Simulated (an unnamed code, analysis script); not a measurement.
# CrClO: non-collinear orders, part 2 of 3

Wanted: the lowest arrangement of moments that fits this cell of CrClO.

unnamed code; PBE with U = 3.5 eV on Cr d, PAW set soft_2.

So far. Step 2 (The collinear state): The run ends ferromagnetic, with a net moment of 12 μB a cell. Only this order was typed.

## 3. Start: ferro, directions locked

Level of this step: unnamed-code DFT on spinors from a typed pattern of moment directions (unnamed code).

The parallel pattern comes first. A lock holds the typed directions and leaves the sizes free.

The input, input.yaml:

```yaml
crystal:
  lattice:
    - [-3.19007562, -3.86656054, 0.0]
    - [-3.19007562, 3.86656054, 0.0]
    - [0.0, 0.0, -7.95246044]
  atoms:
    - { symbol: Cr, position: [0.5, 0.5, 0.89395968], spin: 2.49, spin_axis: [0.0, 0.0, 1.0] }
    - { symbol: Cr, position: [0.0, 0.0, 0.89395968], spin: 2.49, spin_axis: [0.0, 0.0, 1.0] }
    - { symbol: Cr, position: [0.0, 0.5, 0.10604032], spin: 2.49, spin_axis: [0.0, 0.0, 1.0] }
    - { symbol: Cr, position: [0.5, 0.0, 0.10604032], spin: 2.49, spin_axis: [0.0, 0.0, 1.0] }
    - { symbol: Cl, position: [0.25, 0.75, 0.31857806] }
    - { symbol: Cl, position: [0.75, 0.25, 0.31857806] }
    - { symbol: Cl, position: [0.25, 0.25, 0.68142194] }
    - { symbol: Cl, position: [0.75, 0.75, 0.68142194] }
    - { symbol: O, position: [0.25, 0.25, 0.0521821] }
    - { symbol: O, position: [0.75, 0.75, 0.0521821] }
    - { symbol: O, position: [0.25, 0.75, 0.9478179] }
    - { symbol: O, position: [0.75, 0.25, 0.9478179] }
kpoints:
  mp_grid: { grid: [3, 3, 2] }
hamiltonian:
  xc: pbe
  hubbard: { sites: [{ species: Cr, l: d, u_eff: 3.5 }] }
  noncollinear_xc: spin_density_matrix_gradient
scf:
  occupations: { method: fermi_dirac, width: 0.05 }
  max_iter: 120
  convergence: { dr2_threshold: 1.0e-08 }
  lower_state_search: "off"
basis:
  ecutwfc: 420.0
magnetization:
  noncollinear: true
  spin_locking: { lock_directions: true }
```

Launch:

```console
$ dft run input.yaml --threads 1 --pin off --max-ram 2048MiB --backend cpu --events-out ev --progress --plain --runs-dir out
```

Numbers of over 12 decimals in the logs are rounded to 6 here.

The log of the run:

```text
[...]
davidson cushion auto → off  (block headroom 24 ≥ Hubbard manifold empty extent 20; pin scf.eigensolver.cushion to override)
Crystal: 12 atoms, lattice volume = 196.181 Å³
Basis set: ecut = 420 eV, 3845 PW (Γ)
Bands: 132, of which v1, the nominal top of the filled ones, is band 108 counted from 1 (107 counted from 0)
Symmetry: 8 space group operations + 8 with time reversal
[...]
k-points: 8 of 18 (time reversal used)
[...]
Starting moments: Σ|m| = 9.96 μB on 4 of 12 sites
[...]
iter 1 solved again at ethr=8.13e-2 eV; its pass at ethr=1.00e-1 eV (dr2=8.78e1 eV) is discarded
SCF iter   1: F=-20020.278617 eV  HF=-20101.415546 eV  |F-HF|=8.11e1  |Δ(HF+E_count)|=         —  Δρ=1.14e-1  dr2=8.75e1  dr2_m=3.40e0  ethr=8.13e-2  |M|=1.20e1 ∫|m|=1.50e1 μB  |m|>n=0.0e0 m-floor=0.0e0 τ_xc=9.7e-16  β_m=0.30  ⟨swp⟩=2.0  Hψ=5090  notcnv=0
[...]
spin=Noncollinear: Kerker preconditioning applied to the charge; magnetization (m_x, m_y, m_z) channels mix plain (no charge-response kernel on spin).
SCF iter   2: F=-20089.474387 eV  HF=-20097.998529 eV  |F-HF|=8.52e0  |Δ(HF+E_count)|=    3.42e0  Δρ=4.45e-2  dr2=1.33e1  dr2_m=8.38e-1  ethr=8.10e-2  |M|=1.20e1 ∫|m|=1.36e1 μB  |m|>n=0.0e0 m-floor=0.0e0 τ_xc=8.1e-16  β_m=0.35  ⟨swp⟩=2.4  Hψ=2115  notcnv=0
[...]
spin=Noncollinear: Resta preconditioning applied to the charge; magnetization (m_x, m_y, m_z) channels mix plain (no charge-response kernel on spin).
SCF iter   3: F=-20096.700794 eV  HF=-20099.091219 eV  |F-HF|=2.39e0  |Δ(HF+E_count)|=    1.09e0  Δρ=2.75e-2  dr2=4.60e0  dr2_m=3.02e-1  ethr=1.23e-2  |M|=1.20e1 ∫|m|=1.36e1 μB  |m|>n=0.0e0 m-floor=0.0e0 τ_xc=2.3e-15  β_m=0.51  ⟨swp⟩=5.0  Hψ=2333  notcnv=0
[...]
SCF iter  14: F=-20099.878004 eV  HF=-20099.878004 eV  |F-HF|=7.09e-10  |Δ(HF+E_count)|=   2.84e-9  Δρ=7.69e-7  dr2=1.42e-9  dr2_m=4.84e-11  ethr=1.18e-11  |M|=1.20e1 ∫|m|=1.30e1 μB  |m|>n=0.0e0 m-floor=0.0e0 τ_xc=8.3e-16  ⟨swp⟩=4.0  Hψ=2423  notcnv=0
SCF 1 converged in 14 iterations: F = -20099.878004 eV  dr2 = 1.42e-9
[...]
SCF converged after 14 iterations
Stability not checked: this state was not tested for a lower state beside it, because a magnetisation constraint still acts at the end of the SCF (magnetization_constraint; see scf.lower_state_search)
Magnetization: |M| = 12.0000 μB,  M = (+0.0000, -0.0000, +12.0000) μB
Absolute magnetization: 12.9676 μB (∫|m|, with the PAW one-centre terms)
  site 0: m = (-0.0000, +0.0000, +2.4899) μB, |m| = 2.4899 μB  (R = 0.82 Å)
  site 1: m = (-0.0000, +0.0000, +2.4899) μB, |m| = 2.4899 μB  (R = 0.82 Å)
  site 2: m = (+0.0000, -0.0000, +2.4899) μB, |m| = 2.4899 μB  (R = 0.82 Å)
  site 3: m = (+0.0000, +0.0000, +2.4899) μB, |m| = 2.4899 μB  (R = 0.82 Å)
  site 4: m = (-0.0000, -0.0000, -0.0299) μB, |m| = 0.0299 μB  (R = 0.96 Å)
  site 5: m = (-0.0000, -0.0000, -0.0299) μB, |m| = 0.0299 μB  (R = 0.96 Å)
  site 6: m = (+0.0000, +0.0000, -0.0299) μB, |m| = 0.0299 μB  (R = 0.96 Å)
  site 7: m = (+0.0000, +0.0000, -0.0299) μB, |m| = 0.0299 μB  (R = 0.96 Å)
  site 8: m = (+0.0000, -0.0000, -0.0526) μB, |m| = 0.0526 μB  (R = 0.82 Å)
  site 9: m = (-0.0000, -0.0000, -0.0526) μB, |m| = 0.0526 μB  (R = 0.82 Å)
  site 10: m = (+0.0000, -0.0000, -0.0526) μB, |m| = 0.0526 μB  (R = 0.82 Å)
  site 11: m = (+0.0000, +0.0000, -0.0526) μB, |m| = 0.0526 μB  (R = 0.82 Å)
--- Magnetisation constraints (ε_frz = 1.0e-4 eV) ---
  site  kind           target                            achieved (μB)             |Δ|max (μB)  g (eV/μB)                     λ_eff  esc  ok   flags
  0     per_site_axis  ê (+0.000, +0.000, +1.000) ≥0.00  (-0.000, -0.000, +2.490)  1.38e-16     (-2.8e-16, -2.7e-48, +0.0e0)  1.000  0    yes
  1     per_site_axis  ê (+0.000, +0.000, +1.000) ≥0.00  (-0.000, +0.000, +2.490)  4.15e-16     (-8.3e-16, +2.5e-31, +0.0e0)  1.000  0    yes
  2     per_site_axis  ê (+0.000, +0.000, +1.000) ≥0.00  (-0.000, -0.000, +2.490)  1.38e-16     (-2.8e-16, -2.7e-48, +0.0e0)  1.000  0    yes
  3     per_site_axis  ê (+0.000, +0.000, +1.000) ≥0.00  (-0.000, -0.000, +2.490)  1.38e-16     (-2.8e-16, -2.7e-48, +0.0e0)  1.000  0    yes
Free energy (F): -20099.878004 eV
[...]
Internal energy: -20099.878004 eV  (E = F + TS)
E sigma→0 (E₀):  -20099.878004 eV
Fermi energy:    6.808254 eV
[...]
--- Hubbard shell moments (per corrected site; Tr N, ν in electrons; μ in μ_B) ---
  shell 0: Tr N=4.3728  μ_S=(-0.0000, -0.0000, +2.9831)  μ_L=(-0.0000, -0.0000, -0.0000)  μ=(-0.0000, -0.0000, +2.9831)  ν=0.0000 along (-0.000, -0.000, +1.000)
[...]
shell 2: Tr N=4.3728  μ_S=(-0.0000, -0.0000, +2.9831)  μ_L=(-0.0000, +0.0000, -0.0000)  μ=(-0.0000, +0.0000, +2.9831)  ν=0.0000 along (-0.000, -0.000, +1.000)
[...]
Occupation matrices written to <dir>
```

Wall time 2 min (1 thread of Arm Neoverse V2, shared host); peak memory 0.83 GiB.

It ends ferromagnetic; the largest site carries 2.49 μB.

Spin moment in the atom's sphere by atom:

```csv
atom,x (μB),y (μB),z (μB),size
Cr1,0.00,0.00,2.49,2.49
Cr2,0.00,0.00,2.49,2.49
Cr3,0.00,0.00,2.49,2.49
Cr4,0.00,0.00,2.49,2.49
Cl5,0.00,0.00,-0.03,0.03
Cl6,0.00,0.00,-0.03,0.03
Cl7,0.00,0.00,-0.03,0.03
Cl8,0.00,0.00,-0.03,0.03
O9,0.00,0.00,-0.05,0.05
O10,0.00,0.00,-0.05,0.05
O11,0.00,0.00,-0.05,0.05
O12,0.00,0.00,-0.05,0.05
```

## 4. Start: random 1

Random directions favour no pattern, so the moments can find one that was not thought of.

input.yaml, the sections that differ from step 3:

```yaml
crystal:
  lattice:
    - [-3.19007562, -3.86656054, 0.0]
    - [-3.19007562, 3.86656054, 0.0]
    - [0.0, 0.0, -7.95246044]
  atoms:
    - { symbol: Cr, position: [0.5, 0.5, 0.89395968], spin: 2.49, spin_axis: [-0.171944, 0.274691, -0.946034] }
    - { symbol: Cr, position: [0.0, 0.0, 0.89395968], spin: 2.49, spin_axis: [0.333825, 0.494877, 0.802282] }
    - { symbol: Cr, position: [0.0, 0.5, 0.10604032], spin: 2.49, spin_axis: [-0.455987, 0.248819, 0.854497] }
    - { symbol: Cr, position: [0.5, 0.0, 0.10604032], spin: 2.49, spin_axis: [0.167821, -0.985255, -0.033287] }
    - { symbol: Cl, position: [0.25, 0.75, 0.31857806] }
    - { symbol: Cl, position: [0.75, 0.25, 0.31857806] }
    - { symbol: Cl, position: [0.25, 0.25, 0.68142194] }
    - { symbol: Cl, position: [0.75, 0.75, 0.68142194] }
    - { symbol: O, position: [0.25, 0.25, 0.0521821] }
    - { symbol: O, position: [0.75, 0.75, 0.0521821] }
    - { symbol: O, position: [0.25, 0.75, 0.9478179] }
    - { symbol: O, position: [0.75, 0.25, 0.9478179] }
magnetization:
  noncollinear: true
output:
  write_density: true
  write_potential: true
  elf: true
  volumetric_format: npy
# kpoints, hamiltonian, scf, basis: as in step 3
```

The log of the run:

```text
Cr: projections on atomic orbitals take those of the free atom [Ne] 3s2 3p6 3d5 4s1, of charge +0.00 (hamiltonian.pseudopotentials.projection_atoms); the dataset's partial waves leave at most 7.0e-7 of an orbital's norm unspanned inside its sphere
Cl: projections on atomic orbitals take those of the free atom [Ne] 3s2 3p5, of charge +0.00 (hamiltonian.pseudopotentials.projection_atoms); the dataset's partial waves leave at most 2.1e-7 of an orbital's norm unspanned inside its sphere
[...]
Occupation matrices written to <dir>
Error: did not converge after 120 iterations: magnetization_residual = 3.40e-5 (threshold 1.00e-8), which is the rows' dr2_mag_ev, or where dr2_mag_rotation_gated is false that less dr2_mag_rotation_ev, the part that one rigid rotation of the whole field explains, under the density mixer `msr1`, which `scf.mixing.algorithm: auto` chose by the deck's other keys (type `scf.mixing.algorithm: msr1` to keep it); raise `scf.max_iter`, which need not help a stalled SCF, or adjust the mixing (`scf.mixing`) or, under a smearing, its width (`scf.occupations.width`, in either direction: another width is another result); [rest of the remark cut]
```

Elapsed: 39 min, on 1 thread; peak memory 1.2 GiB.

The run ended without a converged, accepted state, and no result is taken from it.

## 5. Start: random 2

input.yaml, the sections that differ from step 4:

```yaml
crystal:
  lattice:
    - [-3.19007562, -3.86656054, 0.0]
    - [-3.19007562, 3.86656054, 0.0]
    - [0.0, 0.0, -7.95246044]
  atoms:
    - { symbol: Cr, position: [0.5, 0.5, 0.89395968], spin: 2.49, spin_axis: [0.318856, 0.905759, -0.279161] }
    - { symbol: Cr, position: [0.0, 0.0, 0.89395968], spin: 2.49, spin_axis: [0.851493, -0.522756, 0.041059] }
    - { symbol: Cr, position: [0.0, 0.5, 0.10604032], spin: 2.49, spin_axis: [0.901555, 0.380475, -0.206004] }
    - { symbol: Cr, position: [0.5, 0.0, 0.10604032], spin: 2.49, spin_axis: [-0.594443, 0.730975, -0.335131] }
    - { symbol: Cl, position: [0.25, 0.75, 0.31857806] }
    - { symbol: Cl, position: [0.75, 0.25, 0.31857806] }
    - { symbol: Cl, position: [0.25, 0.25, 0.68142194] }
    - { symbol: Cl, position: [0.75, 0.75, 0.68142194] }
    - { symbol: O, position: [0.25, 0.25, 0.0521821] }
    - { symbol: O, position: [0.75, 0.75, 0.0521821] }
    - { symbol: O, position: [0.25, 0.75, 0.9478179] }
    - { symbol: O, position: [0.75, 0.25, 0.9478179] }
# kpoints, hamiltonian, scf, basis, magnetization: as in step 4
# output: removed
```

The log of the run:

```text
[...]
Crystal: 12 atoms, lattice volume = 196.181 Å³
Basis set: ecut = 420 eV, 3845 PW (Γ)
Bands: 132, of which v1, the nominal top of the filled ones, is band 108 counted from 1 (107 counted from 0)
Symmetry: 1 space group operations
[...]
k-points: 18
[...]
Starting moments: Σ|m| = 9.96 μB on 4 of 12 sites
[...]
shell 2: Tr N=4.3728  μ_S=(+1.9705, +1.9663, -1.0723)  μ_L=(-0.0000, +0.0000, -0.0000)  μ=(+1.9705, +1.9663, -1.0723)  ν=0.0001 along (+0.661, +0.659, -0.359)
  shell 3: Tr N=4.3728  μ_S=(+1.9780, +1.9597, -1.0706)  μ_L=(+0.0000, -0.0000, -0.0000)  μ=(+1.9780, +1.9597, -1.0706)  ν=0.0001 along (+0.663, +0.657, -0.359)
Occupation matrices written to <dir>
[key lines of the parts left out:]
SCF converged after 81 iterations
Magnetization: |M| = 12.0000 μB,  M = (+7.9239, +7.9031, -4.3302) μB
Free energy (F): -20099.878004 eV
Fermi energy:    6.808267 eV
```

Run time: 24 min. Hardware: 1 thread; peak memory 1.2 GiB.

It ends ferromagnetic; the largest site carries 2.49 μB.

Spin moment in the atom's sphere by atom:

```csv
atom,x (μB),y (μB),z (μB),size
Cr1,1.64,1.64,-0.90,2.49
Cr2,1.64,1.64,-0.90,2.49
Cr3,1.64,1.64,-0.90,2.49
Cr4,1.65,1.64,-0.89,2.49
Cl5,-0.02,-0.02,0.01,0.03
Cl6,-0.02,-0.02,0.01,0.03
Cl7,-0.02,-0.02,0.01,0.03
Cl8,-0.02,-0.02,0.01,0.03
O9,-0.03,-0.03,0.02,0.05
O10,-0.03,-0.03,0.02,0.05
O11,-0.03,-0.03,0.02,0.05
O12,-0.03,-0.03,0.02,0.05
```

## 6. Start: 90 degrees in a plane, directions locked

input.yaml, the sections that differ from step 5:

```yaml
crystal:
  lattice:
    - [-3.19007562, -3.86656054, 0.0]
    - [-3.19007562, 3.86656054, 0.0]
    - [0.0, 0.0, -7.95246044]
  atoms:
    - { symbol: Cr, position: [0.5, 0.5, 0.89395968], spin: 2.49, spin_axis: [1.0, 0.0, 0.0] }
    - { symbol: Cr, position: [0.0, 0.0, 0.89395968], spin: 2.49, spin_axis: [0.0, 1.0, 0.0] }
    - { symbol: Cr, position: [0.0, 0.5, 0.10604032], spin: 2.49, spin_axis: [-1.0, 0.0, 0.0] }
    - { symbol: Cr, position: [0.5, 0.0, 0.10604032], spin: 2.49, spin_axis: [0.0, -1.0, 0.0] }
    - { symbol: Cl, position: [0.25, 0.75, 0.31857806] }
    - { symbol: Cl, position: [0.75, 0.25, 0.31857806] }
    - { symbol: Cl, position: [0.25, 0.25, 0.68142194] }
    - { symbol: Cl, position: [0.75, 0.75, 0.68142194] }
    - { symbol: O, position: [0.25, 0.25, 0.0521821] }
    - { symbol: O, position: [0.75, 0.75, 0.0521821] }
    - { symbol: O, position: [0.25, 0.75, 0.9478179] }
    - { symbol: O, position: [0.75, 0.25, 0.9478179] }
magnetization:
  noncollinear: true
  spin_locking: { lock_directions: true }
# kpoints, hamiltonian, scf, basis: as in step 5
```

The log of the run:

```text
[...]
Crystal: 12 atoms, lattice volume = 196.181 Å³
Basis set: ecut = 420 eV, 3845 PW (Γ)
Bands: 132, of which v1, the nominal top of the filled ones, is band 108 counted from 1 (107 counted from 0)
Symmetry: 2 space group operations + 2 with time reversal
[...]
k-points: 18
[...]
Starting moments: Σ|m| = 9.96 μB on 4 of 12 sites
[...]
shell 2: Tr N=4.3721  μ_S=(-2.9362, -0.0047, +0.0000)  μ_L=(+0.0000, -0.0000, -0.0000)  μ=(-2.9362, -0.0047, -0.0000)  ν=0.0202 along (-1.000, +0.002, +0.000)
  shell 3: Tr N=4.3721  μ_S=(-0.0047, -2.9362, +0.0000)  μ_L=(+0.0000, +0.0000, +0.0000)  μ=(-0.0047, -2.9362, +0.0000)  ν=0.0202 along (+0.002, -1.000, +0.000)
Occupation matrices written to <dir>
[key lines of the parts left out:]
SCF converged after 15 iterations
Magnetization: |M| = 0.0000 μB,  M = (-0.0000, -0.0000, +0.0000) μB
Free energy (F): -20099.779310 eV
Fermi energy:    6.802914 eV
```

The job ended after 3 min (1 thread; peak memory 1.2 GiB).

It ends coplanar compensated; the largest site carries 2.45 μB.

Spin moment in the atom's sphere by atom:

```csv
atom,x (μB),y (μB),z (μB),size
Cr1,2.45,0.00,0.00,2.45
Cr2,0.00,2.45,0.00,2.45
Cr3,-2.45,0.00,0.00,2.45
Cr4,0.00,-2.45,0.00,2.45
Cl5,0.01,0.01,0.00,0.02
Cl6,0.01,0.01,0.00,0.02
Cl7,-0.01,-0.01,0.00,0.02
Cl8,-0.01,-0.01,0.00,0.02
O9,-0.01,-0.01,0.00,0.01
O10,-0.01,-0.01,0.00,0.01
O11,0.01,0.01,0.00,0.01
O12,0.01,0.01,0.00,0.01
```

## 7. Start: collinear +-+-, directions locked

input.yaml, the sections that differ from step 6:

```yaml
crystal:
  lattice:
    - [-3.19007562, -3.86656054, 0.0]
    - [-3.19007562, 3.86656054, 0.0]
    - [0.0, 0.0, -7.95246044]
  atoms:
    - { symbol: Cr, position: [0.5, 0.5, 0.89395968], spin: 2.49, spin_axis: [0.0, 0.0, 1.0] }
    - { symbol: Cr, position: [0.0, 0.0, 0.89395968], spin: 2.49, spin_axis: [0.0, 0.0, -1.0] }
    - { symbol: Cr, position: [0.0, 0.5, 0.10604032], spin: 2.49, spin_axis: [0.0, 0.0, 1.0] }
    - { symbol: Cr, position: [0.5, 0.0, 0.10604032], spin: 2.49, spin_axis: [0.0, 0.0, -1.0] }
    - { symbol: Cl, position: [0.25, 0.75, 0.31857806] }
    - { symbol: Cl, position: [0.75, 0.25, 0.31857806] }
    - { symbol: Cl, position: [0.25, 0.25, 0.68142194] }
    - { symbol: Cl, position: [0.75, 0.75, 0.68142194] }
    - { symbol: O, position: [0.25, 0.25, 0.0521821] }
    - { symbol: O, position: [0.75, 0.75, 0.0521821] }
    - { symbol: O, position: [0.25, 0.75, 0.9478179] }
    - { symbol: O, position: [0.75, 0.25, 0.9478179] }
# kpoints, hamiltonian, scf, basis, magnetization: as in step 6
```

The log of the run:

```text
[...]
Crystal: 12 atoms, lattice volume = 196.181 Å³
Basis set: ecut = 420 eV, 3845 PW (Γ)
Bands: 132, of which v1, the nominal top of the filled ones, is band 108 counted from 1 (107 counted from 0)
Symmetry: 4 space group operations + 4 with time reversal
[...]
k-points: 10 of 18
[...]
Starting moments: Σ|m| = 9.96 μB on 4 of 12 sites
[...]
shell 2: Tr N=4.3716  μ_S=(-0.0000, +0.0000, +2.9227)  μ_L=(-0.0000, +0.0000, +0.0000)  μ=(-0.0000, +0.0000, +2.9227)  ν=0.0000 along (+0.000, +0.000, +1.000)
  shell 3: Tr N=4.3716  μ_S=(-0.0000, -0.0000, -2.9227)  μ_L=(-0.0000, +0.0000, -0.0000)  μ=(-0.0000, +0.0000, -2.9227)  ν=0.0000 along (-0.000, -0.000, -1.000)
Occupation matrices written to <dir>
[key lines of the parts left out:]
SCF converged after 13 iterations
Magnetization: |M| = 0.0000 μB,  M = (+0.0000, +0.0000, +0.0000) μB
Free energy (F): -20099.742061 eV
Fermi energy:    6.763840 eV
```

It took 2.3 min on 1 thread; peak memory 0.87 GiB.

It ends antiferromagnetic; the largest site carries 2.44 μB.

[end of part 2 of 3]

[Logs and program files are shortened in this print: banners, set-up blocks, solver, clock and traceback lines can be left out without a mark of their own.]

[Logs are printed without paths, hosts, clocks, repeated set-up lines and the standing remarks that a program may print on its own settings, such as how far it seeks lower states.]

[Hosts, paths, dates, database ids (printed as entryN), source tags and the programs' standing remarks are cut or masked in the printed files.]
